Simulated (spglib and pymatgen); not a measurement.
An unreduced description of a crystal follows.

```cif
data_Mo4O16Sm2Tl2
_chemical_formula_sum 'Mo4 O16 Sm2 Tl2'
_space_group_name_H-M_alt 'P 1'
_space_group_IT_number 1
_cell_length_a 11.55311
_cell_length_b 9.63692
_cell_length_c 13.19388
_cell_angle_alpha 43.079
_cell_angle_beta 110.053
_cell_angle_gamma 146.527
loop_
_space_group_symop_operation_xyz
  'x, y, z'
loop_
_atom_site_label
_atom_site_type_symbol
_atom_site_fract_x
_atom_site_fract_y
_atom_site_fract_z
_atom_site_occupancy
Mo1 Mo 0.16019 0.13630 0.69955 1
Mo2 Mo 0.16019 0.63630 0.69955 1
Mo3 Mo 0.16019 0.13630 0.19955 1
Mo4 Mo 0.16019 0.63630 0.19955 1
O1 O 0.07170 0.04608 0.08975 1
O2 O 0.07170 0.23799 0.39784 1
O3 O 0.07170 0.96105 0.89784 1
O4 O 0.85210 0.01839 0.89784 1
O5 O 0.07170 0.76914 0.58975 1
O6 O 0.85210 0.32994 0.30935 1
O7 O 0.46828 0.75421 0.00126 1
O8 O 0.24868 0.81155 0.00126 1
O9 O 0.24868 0.53461 0.50126 1
O10 O 0.24868 0.00346 0.30935 1
O11 O 0.46828 0.44266 0.58975 1
O12 O 0.24868 0.72652 0.80935 1
O13 O 0.85210 0.60688 0.80935 1
O14 O 0.46828 0.16572 0.08975 1
O15 O 0.46828 0.03115 0.50126 1
O16 O 0.85210 0.74145 0.39784 1
Sm1 Sm 0.66019 0.38630 0.19955 1
Sm2 Sm 0.66019 0.38630 0.69955 1
Tl1 Tl 0.66019 0.88630 0.69955 1
Tl2 Tl 0.66019 0.88630 0.19955 1
```

Q: Find the space group, the conventional cell and the occupied Wyckoff positions.

A: Tetragonal, point group 4/mmm, Pearson symbol tP24; the primitive cell holds 24 atoms. Sites, in one of the equivalent choices of origin:

Space group P4/nnc, origin choice 1 (No. 126); a = b = 6.3721 Å, c = 9.6369 Å, α = β = γ = 90.00°

```json
[
 {"atom": "Sm", "site": "2b", "symmetry": "422", "x": "0.0000", "y": "0.0000", "z": "0.5000"},
 {"atom": "Tl", "site": "2a", "symmetry": "422", "x": "0.0000", "y": "0.0000", "z": "0.0000"},
 {"atom": "Mo", "site": "4d", "symmetry": "-4..", "x": "0.0000", "y": "0.5000", "z": "0.2500"},
 {"atom": "O", "site": "16k", "symmetry": "1", "x": "0.3902", "y": "0.1983", "z": "0.1385"}
]
```

Structure: Materials Project mp-17006, relaxed with DFT. Analysis: spglib and pymatgen, 0.01 Å.
